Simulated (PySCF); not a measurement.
Gas-phase reaction: 2 Ge(CH3)4 + C = 2 GeH3 + 3 C3H6 (cyclic)

Method: PySCF energies plus ideal-gas RRHO corrections (1 bar). † marks an energy on the PBE0/def2-TZVP geometry and frequencies. MP2 freezes the core. Open shells (unrestricted): C (multiplicity 3), GeH3 (multiplicity 2); the rest are closed-shell singlets. Spin-orbit splitting is ignored; it lowers the true energy and changes the entropy of C. B3LYP is the form with VWN-RPA correlation. Ge: all electrons, no relativistic terms. GeH3: computed as isolated molecules; such fragments, hydroxides, amides, oligomers or adducts are transient or little studied in the gas. MP2 isn't extrapolated to the basis-set limit.

```
level               ΔH°(298 K), kJ
------------------  --------------
B3LYP/def2-TZVP†                50
M06-2X/def2-TZVP†       (withheld)
MP2/def2-SVP†           (withheld)
MP2/def2-TZVPP†         (withheld)
LDA/def2-TZVP†                 -12
ωB97M-V/def2-TZVP†              91
```

Fill in the missing entries.


- M06-2X/def2-TZVP†, ΔH°(298 K), kJ: 69
- MP2/def2-SVP†, ΔH°(298 K), kJ: 38
- MP2/def2-TZVPP†, ΔH°(298 K), kJ: 142
